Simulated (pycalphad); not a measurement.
Computed with pycalphad from the COST 507 light-alloy database (1999), at 1 atm. The database dates from 1999; later assessments differ in places, in temperatures and in the compounds included. Kinetics are ignored, which matters at the lower temperatures.

Molar enthalpy of Fe-3.119Ti (wt.%) in equilibrium (SER reference):

```tsv
T (°C)	H (kJ/mol)	phases
1877	85.41	liquid
1802	81.95	liquid
1727	78.50	liquid
1652	75.05	liquid
1577	71.60	liquid
1502	68.17	liquid
1427	52.38	bcc + liquid
1352	48.88	bcc
1277	45.92	bcc
1202	43.00	bcc
1127	40.10	bcc
1052	37.21	bcc
977	34.30	bcc
902	31.33	bcc
827	28.02	bcc + LAVES_C14
752	24.20	bcc + LAVES_C14
677	19.83	bcc + LAVES_C14
602	16.20	bcc + LAVES_C14
527	13.03	bcc + LAVES_C14
452	10.17	bcc + LAVES_C14
377	7.54	bcc + LAVES_C14
302	5.11	bcc + LAVES_C14
227	2.83	bcc + LAVES_C14
```

Cooling from 1502 °C to 1352 °C, across the freezing range, releases 19.3 kJ/mol, or 347 J/g. The slope is 46 J/(mol K) in the liquid and 39 J/(mol K) just below the solidus, where it includes any heat of precipitation. Liquidus 1485 °C, solidus 1423 °C. Changes were sought between steps of 75 K, so a narrower field can be missed.

Database names, with the compositions (at.%) that they take in these runs: LAVES_C14: Fe 67-72 Ti 28-33.
